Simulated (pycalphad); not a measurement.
Computed with pycalphad from the COST 507 light-alloy database (1999), at 1 atm. No gas phase is included, though pure Mg would boil below 1327 °C. The database dates from 1999; later assessments differ in places, in temperatures and in the compounds included. Diffusion is slow at the low end, where real alloys seldom reach equilibrium.

Molar enthalpy of Mg-65.16Cu (wt.%) in equilibrium (SER reference):

| T (°C) | H (kJ/mol) | phases |
|---|---|---|
| 1327 | 41.09 | liquid |
| 1227 | 37.78 | liquid |
| 1127 | 34.48 | liquid |
| 1027 | 31.17 | liquid |
| 927 | 27.91 | liquid |
| 827 | 24.67 | liquid |
| 727 | 21.45 | liquid |
| 627 | 18.27 | liquid |
| 577 | 16.72 | liquid |
| 527 | 3.84 | CUMG2 + LAVES_C15 |
| 477 | 2.33 | CUMG2 + LAVES_C15 |
| 427 | 0.85 | CUMG2 + LAVES_C15 |
| 327 | -2.00 | CUMG2 + LAVES_C15 |
| 227 | -4.72 | CUMG2 + LAVES_C15 |
| 127 | -7.34 | CUMG2 + LAVES_C15 |

Cooling from 577 °C to 527 °C, across the freezing range, releases 12.9 kJ/mol, or 317 J/g. The slope is 31 J/(mol K) in the liquid and 30 J/(mol K) just below the solidus, where it includes any heat of precipitation. Liquidus 571 °C, solidus 552 °C. Changes were sought between steps of 50 K, so a narrower field can be missed.

Database names, with the compositions (at.%) that they take in these runs: CUMG2: Mg 67 Cu 33; LAVES_C15: Cu 65-67 Mg 33-35.
